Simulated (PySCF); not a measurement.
Gas-phase reaction: 2 CH₃SiH + 3 C₂H₄ = 2 SiH₄ + 4 C₂H₃ (vinyl)

Energies from PySCF (xtb for GFN2), thermal terms from the rigid-rotor harmonic-oscillator model, ideal gas at 1 bar. † marks an energy on the PBE0/def2-TZVP geometry and frequencies; other levels use their own. 6-31G* has spherical d functions here. Open shells (unrestricted): C₂H₃ (vinyl) (multiplicity 2); the rest are closed-shell singlets. GFN2 has no spin-polarisation term. B3LYP is the form with VWN-RPA correlation. CH₃SiH: computed as isolated molecules; such fragments, hydroxides, amides, oligomers or adducts are transient or little studied in the gas. The harmonic model lacks anharmonicity and excited electronic states, which grow with temperature; levels with a mode under 35 cm⁻¹ are left out. Internal rotation in CH₃SiH is treated as a harmonic vibration of one conformer, which makes the entropy rough.

| level | ΔE electronic, kJ | ΔH°(298 K), kJ | ΔS°(298 K), J/K | ΔG°(1600 K), kJ |
|---|---|---|---|---|
| B3LYP/6-31G* | 720 | 652 | 168 | 364 |
| B3LYP/def2-TZVP† | 690 | 623 | 165 | 341 |
| BLYP/def2-TZVP† | 680 | 613 | 165 | 331 |
| GFN2-xTB | 784 | 706 | 175 | 392 |
| PBE/def2-SVP | 720 | 654 | 163 | 375 |
| PBE0/def2-QZVP† | 710 | 643 | 165 | 360 |
| PBE0/def2-SVP† | 717 | 650 | 165 | 367 |
| PBE0/def2-TZVP | 708 | 641 | 165 | 358 |
| r2SCAN/def2-TZVP† | 641 | 574 | 165 | 291 |
| LDA/def2-TZVP† | 819 | 752 | 165 | 469 |
| ωB97X-V/def2-TZVP† | 725 | 658 | 165 | 376 |
ΔH° is lowest at r2SCAN/def2-TZVP† and highest at LDA/def2-TZVP†. No reference value is set beside these.
